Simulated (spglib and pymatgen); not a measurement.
Data:

```
CELL_PARAMETERS angstrom
      5.01642     0.00000     0.00000
      0.00000     5.01642     0.00000
      0.00000     0.00000     5.01642
ATOMIC_POSITIONS crystal
  Sm 0.00000 0.50000 0.50000
  Sm 0.50000 0.00000 0.50000
  Sm 0.50000 0.50000 0.00000
  Al 0.00000 0.00000 0.00000
  C  0.50000 0.50000 0.50000
```

Problem. Reduce this cell to its standard setting and name the space group.

Solution. Cubic, point group m-3m, Pearson symbol cP5, anti-perovskite structure; the primitive cell holds 5 atoms. Sites, in one of the equivalent choices of origin:

Space group Pm-3m (No. 221); a = 5.016 Å, b = 5.016 Å, c = 5.016 Å, α = 90.00°, β = 90.00°, γ = 90.00°

```csv
atom,site,symmetry,x,y,z
Sm,3c,4/mm.m,0.0000,0.5000,0.5000
Al,1a,m-3m,0.0000,0.0000,0.0000
C,1b,m-3m,0.5000,0.5000,0.5000
```

Structure: Materials Project mp-7144, relaxed with DFT. Worked out with spglib and pymatgen to 0.01 Å.
